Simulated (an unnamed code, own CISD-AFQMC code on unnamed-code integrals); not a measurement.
C2H2, SMILES `C#C` (lower singlet) (charge 0, multiplicity 1). This singlet lies 3.91 eV below the relaxed triplet at the level composite: frozen-core CCSD(T) with HF/cc-pVQZ and the correlation energy extrapolated as X^-3 from cc-pVTZ and cc-pVQZ, plus phaseless AFQMC minus CCSD(T) in cc-pVTZ // B3LYP-D3(BJ)/def2-TZVP (unnamed code), with a statistical error of ±0.01 eV.

Cartesian coordinates (Å):
```xyz
4

C      0.5837     0.1264     0.2002
C     -0.5837    -0.1264     0.2727
H      1.6204     0.3510     0.1357
H     -1.6204    -0.3509     0.3371
```
Charge 0, multiplicity 1.

Frozen-core energies in cc-pVTZ from the unnamed code at a geometry from B3LYP-D3(BJ)/def2-TZVP; the HF reference has <S^2> = 0.00 and the T1 diagnostic is 0.013.

```tsv
level	energy (Ha)	difference from CCSDT(Q) (mHa)
HF	-76.84990	338.66
MP2	-77.15879	29.76
CCSD	-77.17110	17.46
CCSD(T)	-77.18733	1.23
CCSDT	-77.18739	1.16
phaseless AFQMC, CISD trial (own CISD-AFQMC code on the unnamed code integrals; ±0.32 mHa)	-77.18799	0.56
CCSDT(Q)	-77.18855	0.00
```
